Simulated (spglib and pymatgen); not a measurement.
Space group I4/mmm (No. 139); a = b = 4.502 Å, c = 16.216 Å, α = β = γ = 90.00°

```tsv
atom	site	symmetry	x	y	z
Nd	4e	4mm	0.0000	0.0000	0.3349
Mg	4c	mmm.	0.0000	0.5000	0.0000
Sn	4e	4mm	0.0000	0.0000	0.1335
```

All Sn atoms are moved by 0.15 Å along [001], the rest is kept.

Question: What space group results, and how do the sites split?

Answer: Tetragonal, point group 4mm (order 8, from 16), Pearson symbol tI12. Sites in one of the equivalent settings:

Space group I4mm (No. 107); a = b = 4.502 Å, c = 16.216 Å, α = β = γ = 90.00°

| atom | site | symmetry | x | y | z |
|---|---|---|---|---|---|
| Nd | 2a | 4mm | 0.0000 | 0.0000 | 0.6651 |
| Nd | 2a | 4mm | 0.0000 | 0.0000 | 0.3349 |
| Mg | 4b | 2mm. | 0.0000 | 0.5000 | 0.0000 |
| Sn | 2a | 4mm | 0.0000 | 0.0000 | 0.8758 |
| Sn | 2a | 4mm | 0.0000 | 0.0000 | 0.1427 |

Coordinates from mp-1077034 of the Materials Project (computed, not measured). Analysis: spglib and pymatgen, 0.01 Å.
